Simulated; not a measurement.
**Ba3PN (model cell, started as antiperovskite): following an unstable mode**

Wanted: the energy along a soft mode of Ba3PN (model cell, started as antiperovskite) and the structure at the end.

Program: an electronic-structure code. Level of theory: DFT PBEsol, scalar-relativistic, plane waves, PAW; PAW set soft_1. Results are calculated unless marked as measured.

The structure was built from a prototype and need not be the compound's stable phase.

**1. The structure**

Symmetry: Pm-3m, No. 221, cubic system. The conventional cell has a = 5.312 Å, b = 5.312 Å, c = 5.312 Å, α = 90.00°, β = 90.00°, γ = 90.00°. Nearest to P lie 12 Ba at 3.76 Å. Nearest to N lie 6 Ba at 2.66 Å. Nearest to Ba lie 2 N at 2.66 Å and 8 Ba at 3.76 Å and 4 P at 3.76 Å. Farther neighbours and most contacts between anions are not listed.

**2. The dispersion**

The cell comes from relaxations at this level that are not shown. Stability and thermal properties need the whole zone. Linear response on a 2×2×2 q mesh gives force constants as far as a supercell of that size would.

Contents of input.yaml:

```yaml
crystal:
  lattice:
    - [5.3115276496, 0.0, 0.0]
    - [0.0, 5.3115276496, 0.0]
    - [0.0, 0.0, 5.3115276496]
  atoms:
    - { symbol: P, position: [0.0, 0.0, 0.0] }
    - { symbol: "N", position: [0.5, 0.5, 0.5] }
    - { symbol: Ba, position: [0.5, 0.5, 0.0] }
    - { symbol: Ba, position: [0.5, 0.0, 0.5] }
    - { symbol: Ba, position: [0.0, 0.5, 0.5] }
kpoints:
  mp_grid: { grid: [8, 8, 8] }
hamiltonian:
  xc: pbesol
  pseudopotentials: { kind: paw, paw: { folder: soft_1 }, xc_functional: pbe }
scf:
  occupations: { method: methfessel_paxton, width: 0.2 }
output:
  eigenvalues: true
phonons:
  method: dfpt
  qmesh: [2, 2, 2]
  temperatures: { t_max: 1000, t_step: 50 }
  qpath:
    path:
      - [[0.0, 0.0, 0.0], [0.0, 0.5, 0.0], [0.5, 0.5, 0.0], [0.0, 0.0, 0.0], [0.5, 0.5, 0.5], [0.0, 0.5, 0.0]]
      - [[0.5, 0.5, 0.5], [0.5, 0.5, 0.0]]
    npoints: 10
```

On the command line:

```
dft run input.yaml --threads 4 --pin off --max-ram 16384MiB --backend cpu --events-out ev --progress --plain --runs-dir out
```

Numbers of over 12 decimals in the logs are rounded to 6 here.

Log:

```text
Engine: dft, aarch64-unknown-linux-gnu
Pseudopotentials: kind: paw
Pseudopotential: P, paw, valence charge 5, recommended cutoff 420 eV (normal), soft_1/P.paw
Pseudopotential: N, paw, valence charge 5, recommended cutoff 420 eV (normal), soft_1/N.paw
Pseudopotential: Ba, paw, valence charge 10, recommended cutoff 420 eV (normal), soft_1/Ba.paw
Functional definition: PBEsol
  exchange = pbesol_x
  correlation = pbesol_c
Crystal: 5 atoms, lattice volume = 149.851 Å³
Basis set: ecut = 420 eV, 2945 PW (Γ), exchange–correlation on 72×72×72 points (8 copies of the dense FFT grid, shifted against one another)
Bands: 25, of which v1, the nominal top of the filled ones, is band 20 counted from 1 (19 counted from 0)
Symmetry: 48 space group operations
k-points: 35 of 512
Non-local potential: P, projectors of the file, l = 0: 2, l = 1: 2, l = 2: 1
Non-local potential: N, projectors of the file, l = 0: 2, l = 1: 2, l = 2: 1
Non-local potential: Ba, projectors of the file, l = 0: 3, l = 1: 2, l = 2: 2, l = 3: 2
PAW form: soft (Blöchl's): semilocal exchange-correlation on the pseudo side does not see the compensation charge
PAW frozen core: P, regenerated for the run's functional, and the local potential with it (the file was generated under x = pbe(κ = 0.804, μ = 0.219515), c = pbe(β = 0.066725))
PAW frozen core: N, regenerated for the run's functional, and the local potential with it (the file was generated under x = pbe(κ = 0.804, μ = 0.219515), c = pbe(β = 0.066725))
PAW frozen core: Ba, regenerated for the run's functional, and the local potential with it (the file was generated under x = pbe(κ = 0.804, μ = 0.219515), c = pbe(β = 0.066725))
PAW one-centre angular grid: P, 110 points (default); XC on 64 Gauss nodes
PAW one-centre angular grid: N, 110 points (default); XC on 64 Gauss nodes
PAW one-centre angular grid: Ba, 194 points (default); XC on 64 Gauss nodes
Initial density: superposition of atomic densities (chi_scale 0.1, normalization cell, long waves kept (reshape's long-wave potential 0.00 eV rms))
Initial wavefunctions: pseudopotential atomic-orbital guess
Functional: x = pbesol(κ = 0.804, μ = 0.123457), c = pbesol(β = 0.046)
SCF iter   1: F=—  HF=-18710.704558 eV  |F-HF|=—  |Δ(HF+E_count)|=         —  Δρ=2.30e-2  dr2=1.98e0  ethr=3.10e-3  ⟨swp⟩=9.3  Hψ=10738  notcnv=0
automatic band count: the SCF goes on with 30 bands, as 25 were too few: the levels above may hold too much charge
preconditioner: auto → Resta (q_TF=auto, 2.189 Å⁻¹)  ε∞=3.3  [insulator: Δε(μ)=0.269 eV  Ē_g=11.606 eV  σ=0.200 eV  W_gap=0.73  n_scr=26 (ndim 8)  ℏωp=17.7 eV  f_vac=0.000  D(μ)=0.07/eV (n_scr^D=0)  ε∞_Penn≈3.3]
SCF iter   2: F=—  HF=-18710.340832 eV  |F-HF|=—  |Δ(HF+E_count)|=   3.64e-1  S|Δr|=    0.00e0  Δρ=1.73e-2  dr2=4.41e-1  ethr=3.10e-3  ⟨swp⟩=2.1  Hψ=1765  notcnv=0  defer=110
preconditioner: auto → Kerker (q_TF=auto, 2.189 Å⁻¹)  [metal: Δε(μ)=0.118 eV  Ē_g=11.468 eV  σ=0.200 eV  W_gap=0.46  n_scr=26 (ndim 8)  ℏωp=17.7 eV  f_vac=0.000  D(μ)=0.15/eV (n_scr^D=0)]
SCF iter   3: F=—  HF=-18710.275488 eV  |F-HF|=—  |Δ(HF+E_count)|=   6.53e-2  S|Δr|=    0.00e0  Δρ=7.36e-3  dr2=1.55e-1  ethr=1.10e-3  ⟨swp⟩=2.0  Hψ=1460  notcnv=0  defer=110
SCF iter   4: F=—  HF=-18710.253933 eV  |F-HF|=—  |Δ(HF+E_count)|=   2.16e-2  S|Δr|=    0.00e0  Δρ=2.00e-3  dr2=1.10e-2  ethr=3.87e-4  ⟨swp⟩=2.2  Hψ=1577  notcnv=0  defer=110
SCF iter   5: F=—  HF=-18710.253629 eV  |F-HF|=—  |Δ(HF+E_count)|=   3.04e-4  S|Δr|=    0.00e0  Δρ=4.55e-4  dr2=5.81e-4  ethr=2.74e-5  ⟨swp⟩=2.3  Hψ=1493  notcnv=0  defer=109
SCF iter   6: F=—  HF=-18710.253727 eV  |F-HF|=—  |Δ(HF+E_count)|=   9.74e-5  S|Δr|=    0.00e0  Δρ=1.36e-4  dr2=4.60e-5  ethr=1.45e-6  ⟨swp⟩=3.0  Hψ=1605  notcnv=0  defer=109
SCF iter   7: F=—  HF=-18710.253740 eV  |F-HF|=—  |Δ(HF+E_count)|=   1.37e-5  S|Δr|=    0.00e0  Δρ=3.17e-5  dr2=2.86e-6  ethr=1.15e-7  ⟨swp⟩=2.0  Hψ=1149  notcnv=0  defer=109
SCF iter   8: F=—  HF=-18710.253739 eV  |F-HF|=—  |Δ(HF+E_count)|=   1.70e-6  S|Δr|=    0.00e0  Δρ=6.67e-6  dr2=7.91e-8  ethr=7.15e-9  ⟨swp⟩=2.1  Hψ=1185  notcnv=0  defer=109
SCF iter   9: F=—  HF=-18710.253739 eV  |F-HF|=—  |Δ(HF+E_count)|=   5.13e-9  S|Δr|=    0.00e0  Δρ=1.32e-6  dr2=4.17e-9  ethr=1.98e-10  ⟨swp⟩=2.5  Hψ=1388  notcnv=0  defer=109
SCF iter  10: F=—  HF=-18710.253739 eV  |F-HF|=—  |Δ(HF+E_count)|=  3.97e-10  S|Δr|=    0.00e0  Δρ=2.37e-7  dr2=1.43e-10  ethr=1.04e-11  ⟨swp⟩=2.4  Hψ=1400  notcnv=0  defer=109
SCF iter  11: F=-18710.253739 eV  HF=-18710.253739 eV  |F-HF|=7.28e-12  |Δ(HF+E_count)|=  3.64e-12  S|Δr|=    0.00e0  Δρ=5.42e-8  dr2=7.02e-12  ethr=1.00e-12  ⟨swp⟩=14.7  Hψ=7371  notcnv=0
SCF 1 converged in 11 iterations: F = -18710.253739 eV  dr2 = 7.02e-12
  greatest PAW one-centre occupation: 0.956 electrons in one spin orbital (limit 2), on the Ba atom at site 4 (counted from 0), in its partial waves of l = 0
Initial density: read from a saved state, or passed on in memory by an earlier SCF of this step, an earlier step, the calling program or the single point that the run made first
iter 1 solved again at ethr=2.55e-6 eV; its pass at ethr=3.10e-3 eV (dr2=1.02e-3 eV) is discarded
SCF iter   1: F=—  HF=-18710.253736 eV  |F-HF|=—  |Δ(HF+E_count)|=         —  Δρ=2.63e-6  dr2=1.10e-8  ethr=2.55e-6  ⟨swp⟩=3.4  Hψ=6921  notcnv=0
eigensolver tolerance schedule: the retry pair's looser diagonalisation over-reported the residual by 93004.64 of it (diagonalisation noise at an unbounded share of the residual, at the tolerance the schedule requests for it); recorded, not acted on — ethr = c·dr2/N_el stays at c = 1.0e-1
preconditioner: auto → Kerker (q_TF=auto, 2.189 Å⁻¹)  [metal: Δε(μ)=0.084 eV  Ē_g=10.406 eV  σ=0.200 eV  W_gap=0.34  n_scr=26 (ndim 8)  ℏωp=17.7 eV  f_vac=0.000  D(μ)=0.45/eV (n_scr^D=0)]
SCF iter   2: F=—  HF=-18710.253739 eV  |F-HF|=—  |Δ(HF+E_count)|=   2.30e-6  S|Δr|=    0.00e0  Δρ=1.25e-6  dr2=2.73e-9  ethr=2.74e-11  ⟨swp⟩=4.1  Hψ=2512  notcnv=0
SCF iter   3: F=—  HF=-18710.253739 eV  |F-HF|=—  |Δ(HF+E_count)|=  4.98e-10  S|Δr|=    0.00e0  Δρ=8.33e-7  dr2=1.15e-9  ethr=6.83e-12  ⟨swp⟩=1.0  Hψ=875  notcnv=0
SCF iter   4: F=—  HF=-18710.253739 eV  |F-HF|=—  |Δ(HF+E_count)|=  2.15e-10  S|Δr|=    0.00e0  Δρ=5.70e-7  dr2=5.36e-10  ethr=2.88e-12  ⟨swp⟩=1.0  Hψ=876  notcnv=0
SCF iter   5: F=—  HF=-18710.253739 eV  |F-HF|=—  |Δ(HF+E_count)|=  9.09e-11  S|Δr|=    0.00e0  Δρ=3.94e-7  dr2=2.54e-10  ethr=1.34e-12  ⟨swp⟩=1.0  Hψ=875  notcnv=0
SCF iter   6: F=—  HF=-18710.253739 eV  |F-HF|=—  |Δ(HF+E_count)|=  5.09e-11  S|Δr|=    0.00e0  Δρ=2.42e-7  dr2=9.76e-11  ethr=1.00e-12  ⟨swp⟩=1.0  Hψ=875  notcnv=0
SCF iter   7: F=—  HF=-18710.253739 eV  |F-HF|=—  |Δ(HF+E_count)|=  1.09e-11  S|Δr|=    0.00e0  Δρ=1.94e-7  dr2=6.26e-11  ethr=1.00e-12  ⟨swp⟩=1.0  Hψ=875  notcnv=0
SCF iter   8: F=-18710.253739 eV  HF=-18710.253739 eV  |F-HF|=3.64e-12  |Δ(HF+E_count)|=  2.18e-11  S|Δr|=    0.00e0  Δρ=3.51e-8  dr2=2.28e-12  ethr=1.00e-12  ⟨swp⟩=2.2  Hψ=2699  notcnv=0
SCF 2 converged in 8 iterations: F = -18710.253739 eV  dr2 = 2.28e-12
NSCF: frozen V_eff on 35 k-points
NSCF: frozen V_eff on 125 k-points
DFPT response loops at q = (0, 0, 0) (fractional): preconditioner auto → Kerker (q_TF=auto, 2.189 Å⁻¹) (partly filled bands, converged f_vac=0.000); β = 1.00, the filter's whole step (`scf.mixing.beta` (0.50) is not read by the response loops under this deck's `scf.mixing.preconditioner`; to damp them name `kerker` or `kerker_dos`, under which they read `scf.mixing.beta`, and type it under 1.00, their step now; both keys bind the ground state too); Broyden in place of MSR1
NSCF: frozen V_eff on 250 k-points
DFPT response loops at q = (0, 0, -0.5) (fractional): mixed as the last ones told, above
NSCF: frozen V_eff on 250 k-points
DFPT response loops at q = (0, -0.5, -0.5) (fractional): mixed as the last ones told, above
NSCF: frozen V_eff on 250 k-points
DFPT response loops at q = (-0.5, -0.5, -0.5) (fractional): mixed as the last ones told, above
SCF converged after 11 iterations
Stability not checked: this state was not tested for a lower state beside it, because cold or Methfessel-Paxton smearing, or corrected tetrahedra, fill the levels in a way that the test cannot read (fill_not_monotonic; see scf.lower_state_search)
Free energy (F): -18710.253739 eV
Harris-Foulkes:  -18710.253739 eV  (|F-HF|=7.28e-12)
Internal energy: -18710.258411 eV  (E = F + TS)
E sigma→0 (E₀):  -18710.254907 eV
Entropy (-TS):   0.004672 eV (0.934 meV/atom)
Fermi energy:    8.750875 eV
Step filling:    the computed levels leave a gap of 0.0000 eV = 0.0 smearing widths at the electron count; against every level under it full and every level over it empty, smearing changes F+E_penalty+E_count by +1.579 meV and its σ→0 estimate by +0.411 meV
--- Per-component energies (eV) ---
  E_band       = -108.401640
  E_kinetic    = 673.301499
  E_local      = -1280.234136  (includes V_loc(G=0)·N_el)
  E_nonlocal   = 352.478881
  E_hartree    = 411.541051
  E_xc         = -720.484690
  E_vxc        = -520.487321  (∫ρ·V_xc dr)
  E_paw        = -15997.282180  (= ΣΔE_a)
  E_vpaw       = -156.543419  (= ΣTr[D̂ρ^β])
  E_aug_tail   = 0.000776  (compensation charges beyond the density's cutoff)
  E_ewald      = -2150.108120
  E_core_change = 0.528508  (= ΣΔE_core)
  E_smearing   = 0.004672  (= −TS)
  E_closure    = 0.000000  (closes the sum)
  Σ components = -18710.253739   (vs F -18710.253739, Δ=0.00e0)
--- Band table (eV; the first three rows and the last of 35) ---
  k-point 0: bands = [... 16 lower, 7.9492, 8.6628, 8.6628, 8.7738, 8.7738, 8.7738, 9.1038, 9.1038, ... 6 higher]
  k-point 1: bands = [... 16 lower, 7.8137, 8.4236, 8.6899, 8.6899, 8.8164, 8.9548, 9.1563, 9.4438, ... 6 higher]
  k-point 2: bands = [... 16 lower, 7.5865, 7.6918, 8.5970, 8.5970, 9.2483, 9.3023, 9.4240, 10.1452, ... 6 higher]
  k-point 34: bands = [... 16 lower, 6.0864, 7.6815, 7.6815, 7.6815, 10.4037, 10.4037, 10.4037, 10.4273, ... 6 higher]
--- Phonons (Γ-DFPT): 4 representative perturbations + reference (Σ response iterations 12) ---
  ASR residual: 3.703e-5 → 0.000e0 eV/Å²; symmetrization residual: 3.331e-6 eV/Å²
  ASR residual per site (eV/Å²): 1.05e-6 3.70e-5 1.70e-5 1.70e-5 1.70e-5
  Γ frequencies (cm⁻¹): -226.57 -226.57 -226.57 -59.26 -59.26 -59.26 0.00 0.00 0.00 34.21 34.21 34.21 124.50 124.50 124.50
--- Phonons (arbitrary-q DFPT): 4 irreducible q on the 2×2×2 mesh ---
  q = [0.0000, 0.0000, 0.0000] (star 1, of the zone-centre solve; hermiticity 1.25e-6, symmetrization 9.87e-14): -226.57 -226.57 -226.57 -59.26 -59.26 -59.26 0.00 0.00 0.00 34.21 34.21 34.21 124.50 124.50 124.50
  q = [0.0000, 0.0000, -0.5000] (star 3, 9 solved perturbations in 975 linear systems a pass and spin channel, the states on 125 of 512 k-point pairs; hermiticity 7.14e-7, symmetrization 2.14e-8): -118.35 -118.35 -31.51 10.22 10.22 46.52 46.52 75.34 75.34 79.42 110.04 113.17 113.17 162.10 353.58
  q = [0.0000, -0.5000, -0.5000] (star 3, 9 solved perturbations in 975 linear systems a pass and spin channel, the states on 125 of 512 k-point pairs; hermiticity 6.11e-7, symmetrization 1.60e-8): -52.81 -30.34 -30.34 25.84 25.84 87.40 87.75 88.57 102.87 112.47 112.47 152.41 161.87 351.80 351.80
  q = [-0.5000, -0.5000, -0.5000] (star 1, 4 solved perturbations in 350 linear systems a pass and spin channel, the states on 125 of 512 k-point pairs; hermiticity 1.23e-7, symmetrization 3.86e-9): -52.74 -52.74 -52.74 33.52 33.52 33.52 87.70 87.70 111.79 111.79 111.79 178.55 375.85 375.85 375.85
  sum rule: each row above includes the acoustic sum rule's correction from the zone centre's row sums; it moved no ω² by more than (0.85 cm⁻¹)²
  mesh force constants: q→R imaginary residual 6.30e-18; ASR residual 3.703e-5 → 0.000e0 eV/Å²; symmetrization residual 6.217e-15 eV/Å²
  interpolated dispersion: 62 rows × 15 modes
  density of states and harmonic sums: on the 12×12×12 q-mesh, interpolated from the force constants of a 2×2×2 supercell (no non-analytic term)
  largest difference from the sums on the solved wave vectors: F 1.78e-1 eV, S 1.94e-4 and C_V 5.23e-5 eV/K
  zero-point energy: 0.087237 eV/cell   skipped modes (ω ≤ 0): 333, of them read as no rigid motion or as one in doubt: 330 (3.932e0 modes/cell left out, lowest -226.57 cm⁻¹)   left out of the sums: 2.62e-1 of the cell's modes: C_V's classical limit lies that fraction below 3 k_B per atom; for a crystal, a wire or a layer, F and S can be off by more, and a phonons.interpolated_qmesh denser along its periods is the remedy for the sampling
```

The job ended after 4 min (4 threads of Arm Neoverse V2, shared host; peak memory 1.6 GiB; 16 min of CPU time).

Numbers from this step:

- volume per atom: 29.97 Å³
- gap on the k-mesh: 0 eV
- sum-rule residual before enforcement: 3.70e-5 eV/Å²
- lowest frequency on the path: -226.6 cm⁻¹
- point group: m-3m
- highest frequency on the path or at a solved wavevector: 375.9 cm⁻¹
- highest optical mode at the zone centre (no LO-TO term): 124.5 cm⁻¹
- lowest optical zone-centre mode: -226.6 cm⁻¹
- lowest mode on the q mesh (acoustic modes at Γ apart): -226.6 cm⁻¹

Frequencies (cm⁻¹) solved at each irreducible wavevector; negative means imaginary. Frequencies by wavevector, by row:

| q in reciprocal lattice units | star | mode 1 | mode 2 | mode 3 | mode 4 | mode 13 | mode 14 | mode 15 |
| --- | --- | --- | --- | --- | --- | --- | --- | --- |
| 0 0 0 | 1 | -226.6 | -226.6 | -226.6 | -59.3 | 124.5 | 124.5 | 124.5 |
| 0 0 -0.5 | 3 | -118.3 | -118.3 | -31.5 | 10.2 | 113.2 | 162.1 | 353.6 |
| 0 -0.5 -0.5 | 3 | -52.8 | -30.3 | -30.3 | 25.8 | 161.9 | 351.8 | 351.8 |
| -0.5 -0.5 -0.5 | 1 | -52.7 | -52.7 | -52.7 | 33.5 | 375.9 | 375.9 | 375.9 |

Interpolated from a 2×2×2 q mesh. Phonon branches along the path, in cm⁻¹:

| point | branch 1 | branch 2 | branch 3 | branch 4 | branch 12 | branch 13 | branch 14 | branch 15 |
| --- | --- | --- | --- | --- | --- | --- | --- | --- |
| Γ | -227 | -227 | -227 | -59 | 34 | 124 | 124 | 124 |
| halfway | -179 | -179 | -49 | -49 | 120 | 120 | 138 | 196 |
| X | -118 | -118 | -32 | 10 | 113 | 113 | 162 | 354 |
| halfway | -60 | -51 | -45 | 21 | 125 | 154 | 245 | 352 |
| M | -53 | -30 | -30 | 26 | 152 | 162 | 352 | 352 |
| halfway | -123 | -55 | -40 | -38 | 119 | 143 | 220 | 224 |
| Γ | -227 | -227 | -227 | -59 | 34 | 124 | 124 | 124 |
| halfway | -55 | -41 | -41 | 26 | 152 | 243 | 243 | 246 |
| R | -53 | -53 | -53 | 34 | 179 | 376 | 376 | 376 |
| halfway | -53 | -46 | -32 | 11 | 162 | 263 | 268 | 358 |
| X | -118 | -118 | -32 | 10 | 113 | 113 | 162 | 354 |
| jump to R | -53 | -53 | -53 | 34 | 179 | 376 | 376 | 376 |
| halfway | -53 | -44 | -44 | 34 | 171 | 286 | 364 | 364 |
| M | -53 | -30 | -30 | 26 | 152 | 162 | 352 | 352 |

Symmetry leaves 4 wavevectors to solve. The lowest mode among them, the acoustic zeros apart, lies at Γ and is imaginary, 226.6i cm⁻¹, so the energy falls along it.

**3. The mode frozen in, largest atomic shift 0 Å**

The mode followed lies at q = (0, 0, -0.5) with frequency 118.3i cm⁻¹ and is 2-fold degenerate, one of the unstable modes though not the softest. At small amplitude the distorted cell has space group no. 51 by a symmetry search on the positions. The undistorted cell that holds it gives the zero of energy on the same k mesh.

System of this step: Ba3PN (model cell, started as antiperovskite). Symmetry: Pm-3m, No. 221, cubic system. The conventional cell has a = 5.312 Å, b = 5.312 Å, c = 5.312 Å, α = 90.00°, β = 90.00°, γ = 90.00°. Nearest to P lie 12 Ba at 3.76 Å. Nearest to N lie 6 Ba at 2.66 Å. Nearest to Ba lie 2 N at 2.66 Å and 4 P at 3.76 Å and 8 Ba at 3.76 Å. Nearest to Ba lie 2 N at 2.66 Å and 4 P at 3.76 Å and 8 Ba at 3.76 Å. Farther neighbours and most contacts between anions are not listed.

Contents of input.yaml:

```yaml
crystal:
  lattice:
    - [5.3115276496, 0.0, 0.0]
    - [0.0, 5.3115276496, 0.0]
    - [0.0, 0.0, 10.6230552991]
  atoms:
    - { symbol: P, position: [0.0, 0.0, 0.0] }
    - { symbol: P, position: [0.0, 0.0, 0.5] }
    - { symbol: "N", position: [0.5, 0.5, 0.25] }
    - { symbol: "N", position: [0.5, 0.5, 0.75] }
    - { symbol: Ba, position: [0.5, 0.5, 0.5] }
    - { symbol: Ba, position: [0.5, 0.5, 0.0] }
    - { symbol: Ba, position: [0.5, 0.0, 0.25] }
    - { symbol: Ba, position: [0.5, 0.0, 0.75] }
    - { symbol: Ba, position: [0.0, 0.5, 0.25] }
    - { symbol: Ba, position: [0.0, 0.5, 0.75] }
kpoints:
  mp_grid: { grid: [8, 8, 4] }
hamiltonian:
  xc: pbesol
  pseudopotentials: { kind: paw, paw: { folder: soft_1 }, xc_functional: pbe }
scf:
  occupations: { method: methfessel_paxton, width: 0.2 }
output:
  forces: true
  stress: true
  eigenvalues: true
```

Log:

```text
[...]
Crystal: 10 atoms, lattice volume = 299.701 Å³
Basis set: ecut = 420 eV, 5851 PW (Γ), exchange–correlation on 72×72×144 points (8 copies of the dense FFT grid, shifted against one another)
Bands: 50, of which v1, the nominal top of the filled ones, is band 40 counted from 1 (39 counted from 0)
Symmetry: 32 space group operations
[...]
k-points: 45 of 256
[...]
k-point 0: bands = [... 36 lower, 8.5079, 8.6629, 8.6629, 8.7738, 8.7738, 8.7738, 9.1038, 9.1038, ... 6 higher]
  k-point 1: bands = [... 36 lower, 8.5315, 8.5315, 8.6899, 8.6899, 8.8164, 8.9548, 9.1563, 9.4438, ... 6 higher]
  k-point 2: bands = [... 36 lower, 8.5969, 8.5969, 8.5969, 8.5969, 9.2484, 9.2484, 9.3023, 9.3023, ... 6 higher]
  k-point 44: bands = [... 36 lower, 7.3033, 7.3033, 7.3033, 7.3033, 10.8010, 10.8010, 10.9697, 10.9697, ... 6 higher]
[key lines of the parts left out:]
SCF converged after 8 iterations
Free energy (F): -37420.507478 eV
Fermi energy:    8.750859 eV
P = ⅓ Tr σ = -0.0095 GPa (-0.095 kbar)
```

Wall time 10 s (4 threads); peak memory 0.98 GiB.

This step gave:

```yaml
pressure: -0.009457 GPa
energy_from_the_undistorted_cell: 0 meV/atom
```

The run ends at a pressure of -0.01 GPa.

**4. The mode frozen in, largest atomic shift 0.14 Å**

The atoms are moved along the unstable eigenvector, the largest shift by 0.14 Å, with the cell fixed.

input.yaml, the sections that differ from step 3:

```yaml
crystal:
  lattice:
    - [5.3115276496, 0.0, 0.0]
    - [0.0, 5.3115276496, 0.0]
    - [0.0, 0.0, 10.6230552991]
  atoms:
    - { symbol: P, position: [0.0, 0.0, 0.0] }
    - { symbol: P, position: [0.0, 0.0, 0.5] }
    - { symbol: "N", position: [0.5, 0.5263577655, 0.25] }
    - { symbol: "N", position: [0.5, 0.4736422345, 0.75] }
    - { symbol: Ba, position: [0.5, 0.5, 0.5] }
    - { symbol: Ba, position: [0.5, 0.5, 0.0] }
    - { symbol: Ba, position: [0.5, -0.0009355886, 0.25] }
    - { symbol: Ba, position: [0.5, 0.0009355886, 0.75] }
    - { symbol: Ba, position: [0.0, 0.4945628893, 0.25] }
    - { symbol: Ba, position: [0.0, 0.5054371107, 0.75] }
# kpoints, hamiltonian, scf, output: as in step 3
```

Log:

```text
[...]
Crystal: 10 atoms, lattice volume = 299.701 Å³
Basis set: ecut = 420 eV, 5851 PW (Γ), exchange–correlation on 72×72×144 points (8 copies of the dense FFT grid, shifted against one another)
Bands: 50, of which v1, the nominal top of the filled ones, is band 40 counted from 1 (39 counted from 0)
Symmetry: 8 space group operations
[...]
k-points: 75 of 256
[...]
k-point 0: bands = [... 36 lower, 8.5073, 8.5121, 8.6554, 8.6832, 8.7083, 8.7704, 9.0907, 9.1347, ... 6 higher]
  k-point 1: bands = [... 36 lower, 8.3626, 8.4531, 8.5362, 8.6910, 8.8123, 8.9621, 9.3564, 9.3601, ... 6 higher]
  k-point 2: bands = [... 36 lower, 8.3594, 8.3594, 8.5995, 8.5995, 9.2437, 9.2437, 9.4276, 9.4276, ... 6 higher]
  k-point 74: bands = [... 36 lower, 7.3095, 7.3095, 7.3140, 7.3140, 10.7307, 10.7307, 10.9708, 10.9708, ... 6 higher]
[key lines of the parts left out:]
SCF converged after 8 iterations
Free energy (F): -37420.516620 eV
Fermi energy:    8.734297 eV
P = ⅓ Tr σ = -0.0757 GPa (-0.757 kbar)
```

Elapsed: 17 s, on 4 threads; peak memory 1.2 GiB.

This step gave:

| Quantity | Value |
| --- | --- |
| pressure | -0.07569 GPa |
| energy from the undistorted cell | -0.896 meV/atom |

The energy, extrapolated to zero smearing, is -0.90 meV/atom against the undistorted cell.

The run ends at a pressure of -0.08 GPa, with forces up to 0.13 eV/Å.

(Part 1 of 3 ends here.)

[Logs are printed without paths, hosts, clocks, repeated set-up lines and the standing remarks that a program may print on its own settings, such as how far it seeks lower states.]

[Hosts, paths, dates, database ids (printed as entryN), source tags and the programs' standing remarks are cut or masked in the printed files.]
